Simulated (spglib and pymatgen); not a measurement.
Space group Fm-3m (No. 225); a = 11.9756 Å, b = 11.9756 Å, c = 11.9756 Å, α = 90.00°, β = 90.00°, γ = 90.00°

```
atom  site  symmetry       x       y       z
----  ----  --------  ------  ------  ------
K       4b      m-3m  0.5000  0.5000  0.5000
Cs      8c      -43m  0.2500  0.2500  0.2500
Sb      4a      m-3m  0.0000  0.0000  0.0000
Br     24e      4m.m  0.0000  0.0000  0.2353
```

Task: Which lines does a powder of this crystal give with Cu Kα radiation (λ = 1.54184 Å)?

Result: Simulated powder pattern, Cu Kα, λ = 1.54184 Å (kinematic, ideal powder, no thermal factors, no anomalous dispersion; the 30 strongest lines at most, above 1 %, up to 2θ = 90°):

| 2θ (°) | d (Å) | I/Imax (%) | hkl |
|---|---|---|---|
| 12.80 | 6.914 | 19 | (111) |
| 14.79 | 5.988 | 3.7 | (200) |
| 20.98 | 4.234 | 41 | (220) |
| 24.66 | 3.611 | 3.3 | (311) |
| 25.77 | 3.457 | 81 | (222) |
| 29.84 | 2.994 | 100 | (400) |
| 36.77 | 2.445 | 18 | (422) |
| 39.08 | 2.305 | 8.2 | (511)+(333) |
| 42.71 | 2.117 | 71 | (440) |
| 44.77 | 2.024 | 5.0 | (531) |
| 48.05 | 1.894 | 10 | (620) |
| 50.56 | 1.805 | 34 | (622) |
| 52.97 | 1.729 | 24 | (444) |
| 54.74 | 1.677 | 5.2 | (551)+(711) |
| 57.60 | 1.600 | 11 | (642) |
| 59.27 | 1.559 | 2.6 | (553)+(731) |
| 61.99 | 1.497 | 11 | (800) |
| 66.22 | 1.411 | 4.5 | (822)+(660) |
| 67.77 | 1.383 | 1.9 | (555)+(751) |
| 68.28 | 1.374 | 13 | (662) |
| 70.31 | 1.339 | 30 | (840) |
| 71.82 | 1.314 | 2.1 | (911)+(753) |
| 74.30 | 1.277 | 2.9 | (664) |
| 75.77 | 1.255 | 2.0 | (931) |
| 78.21 | 1.222 | 22 | (844) |
| 82.07 | 1.174 | 5.8 | (862)+(10 2 0) |
| 83.50 | 1.158 | 5.1 | (951)+(773) |
| 83.98 | 1.152 | 9.4 | (10 2 2)+(666) |
| 87.31 | 1.117 | 2.6 | (953) |
| 89.69 | 1.093 | 4.3 | (10 4 2) |

The structure is the DFT-relaxed one (GGA, GGA+U or r2SCAN) of Materials Project entry mp-1112853. By spglib and pymatgen, symprec 0.01 Å.
